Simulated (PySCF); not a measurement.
Gas-phase reaction: InCl₃.NH₃ + 2 InH₃ = 3 InH₂Cl + NH₃

Computed with PySCF and rigid-rotor harmonic-oscillator thermochemistry at 1 bar. † marks an energy on the PBE0/def2-TZVP geometry and frequencies; other levels use their own. CCSD(T) freezes the core. All species are closed-shell singlets. In: scalar-relativistic def2 core potential, no spin-orbit coupling. Adducts (InCl₃.NH₃) have no counterpoise correction, and HF, PBE, BLYP, B3LYP and PBE0 lack dispersion. InCl₃.NH₃, InH₃, InH₂Cl: computed as isolated molecules; such fragments, hydroxides, amides, oligomers or adducts are transient or little studied in the gas. CCSD(T) isn't extrapolated to the basis-set limit.

```tsv
level	ΔH°(298 K), kJ
CCSD(T)/def2-SVP†	102
PBE/def2-TZVP†	(withheld)
PBE0/def2-TZVP	60
LDA/def2-TZVP†	79
ωB97M-V/def2-TZVP†	(withheld)
```

**Question.** Complete the blanks.

**Answer.** 
- PBE/def2-TZVP†, ΔH°(298 K), kJ: 49
- ωB97M-V/def2-TZVP†, ΔH°(298 K), kJ: 73
